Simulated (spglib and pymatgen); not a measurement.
TiPt3 in P6₃/mmc

```cif
data_Pt12Ti4
_chemical_formula_sum 'Ti4 Pt12'
_space_group_name_H-M_alt 'P63/mmc'
_space_group_IT_number 194
_space_group_name_Hall '-P 6c 2c'
_cell_length_a 5.55543
_cell_length_b 5.55543
_cell_length_c 9.04790
_cell_angle_alpha 90.000
_cell_angle_beta 90.000
_cell_angle_gamma 120.000
loop_
_atom_site_label
_atom_site_type_symbol
_atom_site_symmetry_multiplicity
_atom_site_Wyckoff_symbol
_atom_site_fract_x
_atom_site_fract_y
_atom_site_fract_z
_atom_site_occupancy
Ti1 Ti 2 a 0.00000 0.00000 0.00000 1
Ti2 Ti 2 c 0.33333 0.66667 0.25000 1
Pt1 Pt 6 g 0.50000 0.50000 0.50000 1
Pt2 Pt 6 h 0.33350 0.16675 0.25000 1
```

**Question.** Do the factor-group analysis of the Γ-point phonons.

**Answer.** Point group 6/mmm, 16 atoms in the primitive cell, 48 modes. Γ = A1g + A2g + 2B1g + E1g + 3E2g + A1u + 5A2u + 2B1u + 4B2u + 7E1u + 5E2u. Acoustic: A2u + E1u. IR active: 4A2u + 6E1u. Raman active: A1g + E1g + 3E2g. Silent: A2g + 2B1g + A1u + 2B1u + 4B2u + 5E2u. (Labels as in phonopy's character tables, standard setting.)

**Question.** State what symmetry allows for the dielectric, piezoelectric and elastic tensors.

**Answer.** 
- Point group: 6/mmm
- Centre of inversion: yes
- Chiral (Sohncke) group: no
- Spontaneous polarisation: forbidden
- Dielectric tensor: 2 independent; non-zero ε11, ε22, ε33
- Piezoelectric tensor: all zero
- Elastic tensor: 5 independent; non-zero C11, C12, C13, C22, C23, C33, C44, C55, C66

(Cartesian frame: a along x, b in the xy plane; Voigt indices.)

The structure is the DFT-relaxed one (GGA, GGA+U or r2SCAN) of Materials Project entry mp-1189793. Worked out with spglib and pymatgen to 0.01 Å.
